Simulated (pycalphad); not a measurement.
**Effect of Cu content in Al-Li-Cu**

Computed with pycalphad from the COST 507 light-alloy database (1999), at 1 atm. These are 1990s assessments: newer ones move some temperatures and phases. Amounts are mole fractions of atoms. Kinetics are ignored, which matters at the lower temperatures.

| alloy | liquidus (°C) | first solid | solidus (°C) | phases at 147 °C |
|---|---|---|---|---|
| Al-8.98Li-0.14Cu (at.%) | 653 | fcc | … | … |
| Al-8.98Li-0.27Cu (at.%) | 653 | fcc | 607 | fcc 0.83, ALLI 0.15, ALCULI_T2 0.02 |
| Al-8.98Li-0.54Cu (at.%) | 651 | fcc | 580 | fcc 0.82, ALLI 0.13, ALCULI_T2 0.05 |
| Al-8.98Li-0.81Cu (at.%) | 649 | fcc | 558 | fcc 0.81, ALLI 0.12, ALCULI_T2 0.07 |

**Question.** Complete the blanks.

**Answer.** 
- Al-8.98Li-0.14Cu (at.%), solidus (°C): 623
- Al-8.98Li-0.14Cu (at.%), phases at 147 °C: fcc 0.83, ALLI 0.16, ALCULI_T2 0.01

Database names, with the compositions (at.%) that they take in these runs: ALCULI_T2: Al 57 Li 32 Cu 11; ALLI: Al 53 Li 46.
